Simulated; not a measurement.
Input and output of a self-consistent single point for AlAs (F-43m, 2 atoms in the cell) (unnamed code).

Method of the run: HSE06, default PAW files made with PBE (plane waves; the unnamed code).

```yaml
crystal:
  lattice:
    - [0.00000, 2.83790, 2.83790]
    - [2.83790, 0.00000, 2.83790]
    - [2.83790, 2.83790, 0.00000]
  atoms:
    - { symbol: Al, position: [0.00000, 0.00000, 0.00000] }
    - { symbol: As, position: [0.75000, 0.75000, 0.75000] }
```

Reference input (self-consistent single point, DFT, PBE0, plane waves, default PAW files made with PBE): basis.ecutwfc = 420 eV; kpoints.mp_grid.grid = 7 7 7; hamiltonian.xc = pbe0; hamiltonian.pseudopotentials = {kind: paw} (the program's default PAW files); scf.occupations.method = fixed. This run's input differs from it in these lines:

Input for the unnamed code:
```diff
@@ -13,3 +13,3 @@
 hamiltonian:
-  xc: pbe0
+  xc: hse06
   pseudopotentials: { kind: paw }
```

Log, with long lists cut:

```
   [... inner SCF lines left out ...]
SCF 1 stopped early in 2 iterations: F = -5394.601958 eV  dr2 = 1.27e-4
Functional: x = pbe(κ = 0.804, μ = 0.2195149727645171) + 0.25 (exact − pbe) at short range (hse, ω = 0.20786987370883472 Å⁻¹), c = pbe(β = 0.06672455060314922); HSE06 as pw.x's `hse` composes it (authors' and Libxc's form: `xc: wpbeh`)
Exchange kernel: α = 0.2500, screened, ω = 0.2079 Å⁻¹, Wigner–Seitz truncation, v(0) = 1046.9114 eV·Å³, q-mesh 7×7×7, nearest image of the exchange supercell L = 28.09 Å, pair-density grid 15×15×15, without the augmentation charges, whose exchange [...]
SCF 2 stopped early in 7 iterations: F = -5396.328876 eV  dr2 = 8.39e-7
hybrid outer 1: dexx = +4.537e-3 eV, tail = 4.31e-5 eV
Exchange kernel: α = 0.2500, screened, ω = 0.2079 Å⁻¹, Wigner–Seitz truncation, v(0) = 1046.9114 eV·Å³, q-mesh 7×7×7, nearest image of the exchange supercell L = 28.09 Å, pair-density grid 15×15×15, without the augmentation charges, whose exchange [...]
SCF 3 converged in 4 iterations: F = -5396.329107 eV  dr2 = 5.82e-10
hybrid outer 2: dexx = +2.409e-7 eV, tail = 9.27e-9 eV, Δε = 1.93e-3 eV (about 6.70e-5 eV left of the loop's levels)
hybrid SCF converged: 2 outer / 11 inner (+2 warm-up), last move |dexx| = 2.41e-7 eV, tail = 9.27e-9 eV
Stability not checked (fock_operator)
Free energy (F): -5396.329107 eV
Frozen-core exchange: fock
Internal energy: -5396.329107 eV  (E = F + TS)
E sigma→0 (E₀):  -5396.329107 eV
Fermi energy:    5.839027 eV
--- Forces (eV/Å), atoms counted from 1 ---
  atom   1  Al    -0.00000000     0.00000000    -0.00000000
  atom   2  As     0.00000000     0.00000000     0.00000000
--- Stress (GPa, compression-positive) ---
        0.264229      -0.000000      -0.000000
        0.000000       0.264229       0.000000
       -0.000000       0.000000       0.264229
  P = ⅓ Tr σ = 0.2642 GPa (2.642 kbar)
  The stress holds the Pulay correction. Without it, at fixed plane waves, as pw.x and ABINIT print it: P = 0.2318 GPa
```

The run converged, with 13 iterations in all over 3 SCF loops. Against the reference run the pressure goes from 0.15 to 0.26 GPa and the gap on the mesh goes from 2.858 to 2.206 eV.

The starting cell comes from a database of computed structures (which also holds hypothetical and non-ambient phases and stackings), without a prior relaxation at this level. The unnamed code's pressure includes its estimate of the finite-basis (Pulay) stress.

Cost on one core of a shared machine: roughly 70 s.
